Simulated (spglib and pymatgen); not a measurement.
Simulated powder pattern, Cu Kα1, λ = 1.54056 Å (kinematic, ideal powder, no thermal factors, no anomalous dispersion; the 14 strongest lines at most, above 1 %, up to 2θ = 90°):

```json
[
 {"2θ (°)": "20.65", "I/Imax (%)": "37"},
 {"2θ (°)": "20.72", "I/Imax (%)": "69"},
 {"2θ (°)": "23.33", "I/Imax (%)": "26"},
 {"2θ (°)": "27.76", "I/Imax (%)": "13"},
 {"2θ (°)": "29.02", "I/Imax (%)": "23"},
 {"2θ (°)": "29.07", "I/Imax (%)": "56"},
 {"2θ (°)": "29.75", "I/Imax (%)": "100"},
 {"2θ (°)": "29.91", "I/Imax (%)": "59"},
 {"2θ (°)": "34.94", "I/Imax (%)": "15"},
 {"2θ (°)": "39.48", "I/Imax (%)": "19"},
 {"2θ (°)": "42.16", "I/Imax (%)": "28"},
 {"2θ (°)": "46.65", "I/Imax (%)": "14"},
 {"2θ (°)": "53.01", "I/Imax (%)": "17"},
 {"2θ (°)": "61.80", "I/Imax (%)": "13"}
]
```

### Question
Which structure gives this pattern?
A) K3(SeO4)2, C2/c (No. 15), a = 15.2143 Å, b = 5.9913 Å, c = 10.2785 Å, α = γ = 90.00°, β = 102.99°
B) K2Se2O7, C2/c (No. 15), a = 12.8292 Å, b = 7.5414 Å, c = 7.4904 Å, α = γ = 90.00°, β = 93.41°
C) Mn(SeO3)2, P2₁/c (No. 14), a = 5.0742 Å, b = 6.7472 Å, c = 8.7914 Å, α = γ = 90.00°, β = 124.23°
D) K2SeO4, Pnma (No. 62), a = 7.6198 Å, b = 5.9688 Å, c = 10.4109 Å, α = β = γ = 90.00°

### Answer
D, K2SeO4, Pnma (No. 62), a = 7.6198 Å, b = 5.9688 Å, c = 10.4109 Å, α = β = γ = 90.00°

Other candidates: Mn(SeO3)2, DFT-relaxed, Materials Project mp-28669; K2Se2O7, DFT-relaxed, Materials Project mp-1190160; K3(SeO4)2, DFT-relaxed, Materials Project mp-721956.

The structure is the DFT-relaxed one (GGA, GGA+U or r2SCAN) of Materials Project entry mp-5226. (spglib and pymatgen; tolerance 0.01 Å.)
